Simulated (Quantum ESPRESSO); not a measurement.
# An isovalent swap in BeTe: field gradients

Host, cell and atoms relaxed with PBE and no dispersion term (field gradients by a PBE PAW density (pw.x of a modified build of Quantum ESPRESSO, JTH datasets) with the all-electron reconstruction of Petrilli and co-workers, 20 Ha, k-mesh 4×4×4 through Γ):

```tsv
site	site symmetry	Vzz (10²¹ V/m²)	η_Q	∣C_Q∣ (MHz)
Be (atoms 1, 3, 5, 7)	-43m	0	–	0 (⁹Be)
Te (atoms 2, 4, 6, 8)	-43m	under 0.2	–	–
```

Its cell: a = 5.6698 Å, b = 5.6698 Å, c = 5.6698 Å, α = 90.00°, β = 90.00°, γ = 90.00°.

Changed cell (atom 1 is the new one; 20 Ha, k-mesh 4×4×4 through Γ):

```xyz
8
Lattice="5.8954 0.0000 0.0000 0.0000 5.8954 0.0000 0.0000 0.0000 5.8954" Properties=species:S:1:pos:R:3 pbc="T T T"
Mg     0.0000     0.0000     0.0000
Te     1.5695     1.5695     1.5695
Be     0.0000     2.9477     2.9477
Te     1.5695     4.3259     4.3259
Be     2.9477     0.0000     2.9477
Te     4.3259     1.5695     4.3259
Be     2.9477     2.9477     0.0000
Te     4.3259     4.3259     1.5695
```
The cell was made here from a computed Materials Project entry: one of 4 Be replaced by Mg, cell and atoms relaxed (PBE without dispersion, pw.x of Quantum ESPRESSO, symmetry kept). The parent is BeTe in F-43m; whether this form has been observed was not checked. The swapped cell is a model, not a known phase. Stability against distortions was not tested.

Quadrupole moments taken as inputs (sizes, barn, from the tables of PySCF and pymatgen): ⁹Be 0.0529, ²⁵Mg 0.199.

Principal values are ordered |Vxx| ≤ |Vyy| ≤ |Vzz|, η = (Vxx − Vyy)/Vzz, and C_Q = eQVzz/h is given by its size. Cores are frozen. Te had no test against all-electron runs. Spin–orbit coupling is left out, a limit on Te. The structure is static (0 K, no zero-point motion).

Task: What do the sites of the changed cell show?

Result: 
```tsv
site	distance to atom 1 (Å)	Vzz (10²¹ V/m²)	η_Q	∣C_Q∣ (MHz)
Mg (atom 1)	–	0	–	0
Te (atoms 2, 4, 6, 8)	2.72	-17.11	0.00	–
Be (atoms 3, 5, 7)	4.17	under 0.2	–	under 0.25
```
The swap repeats in every cell, so this is an ordered compound and not a dilute impurity.
